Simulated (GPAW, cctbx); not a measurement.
# Mg4Se3S: what bonding does to one electron reflection, worked out

Mg4Se3S, P-43m (no. 215), a = 5.9195 Å, b = 5.9195 Å, c = 5.9195 Å, α = 90.00°, β = 90.00°, γ = 90.00°.

```csv
atom,mult.,x,y,z
Se1,3,0,0,1/2
S1,1,1/2,1/2,1/2
Mg1,4,0.2568,0.2568,0.7432
```

The cell is our own: ordered zincblende alloy in the eight-atom cube, 3 of 4 S sites given to Se.

A DFT run (GPAW, PBE, 600 eV, 4×4×4 k-points, Fermi–Dirac width 0.02 eV) gives the static X-ray structure factor of 020 as 61.033 e for the conventional cell; superposed free atoms give 60.325 e. **Problem.** Find the Fourier component V of the crystal potential and the two-beam extinction distance at 300 kV in both cases.

**1. Geometry**

The cell volume is Ω = 207.43 Å³ and d(020) = 2.9597 Å, so g = 1/d = 0.3379 Å⁻¹.

**2. The nuclei**

Electrons feel nuclei as well as electrons, so the nuclear charges are summed with the same phases.

Phase sums Σ exp(2πi h·x), turned so that the total is real and positive: Se +3.000, S +1.000, Mg -3.986. Then F_Z = 34 × (+3.000) + 16 × (+1.000) + 12 × (-3.986) = 70.17 e. The electron term has the same sign for this reflection.

**3. Mott–Bethe**

Poisson's equation, term by term, gives V = (e/4πε₀)(F_Z − F)/(πΩg²), with e/4πε₀ = 14.3996 V Å.

The prefactor is 14.3996 × 2.9597²/(π × 207.43) = 0.19357 V per electron. Free atoms: (70.17 − 60.325) × 0.19357 = 1.906 V. Crystal: (70.17 − 61.033) × 0.19357 = 1.769 V. F changes by +1.17 % and V by -7.2 %: the same 0.71 e is measured against F_Z − F = 9.8 e in place of F = 60.3 e.

**4. Extinction distance**

In the two-beam case ξ = 1/(λU) with U = 2γm₀eV/h², that is ξ = 150.41 V Å²/(γλV).

At 300 kV, λ = 0.01969 Å and γ = 1.5871. Free atoms: ξ = 2525 Å. Crystal: ξ = 2721 Å. The thickness fringes go as sin²(πt/ξ), so the two patterns slip by a quarter of a period when t|1/ξ₁ − 1/ξ₀| = 1/4, at t ≈ 878 nm, thicker than usual samples. Thermal motion, absorption and many-beam coupling, left out here, change a real pattern.

**5. Answer**

V(020) is 1.77 V against 1.91 V, and ξ is 2721 against 2525 Å. Limits: static atoms, two beams.

Run times and hardware (Mg4Se3S), on shared hosts:

| program | run | level | atoms | k-mesh | cutoff | hardware | wall time |
| --- | --- | --- | --- | --- | --- | --- | --- |
| GPAW | relaxation | PBE | 8 | 4×4×4 | 650 eV | 4 MPI ranks of Arm Neoverse N1 | 3.2 min |
| GPAW | SCF and density | PBE | 8 | 4×4×4 | 600 eV | 4 MPI ranks of Arm Neoverse N1 | 77 s |
| cctbx | structure factors | – | – | – | – | 1 thread of Arm Neoverse N1 | 0.84 s |

Each time is that of one step. Some steps read the files of earlier runs, which need not all be listed here.

[Outputs are excerpts: Python notices, other lines and further rows are left out; steps that failed or that the build refused (PBEsol, TPSS) are not shown.]

[Logs are printed without paths, hosts, clocks, repeated set-up lines and the standing remarks that a program may print on its own settings, such as how far it seeks lower states.]
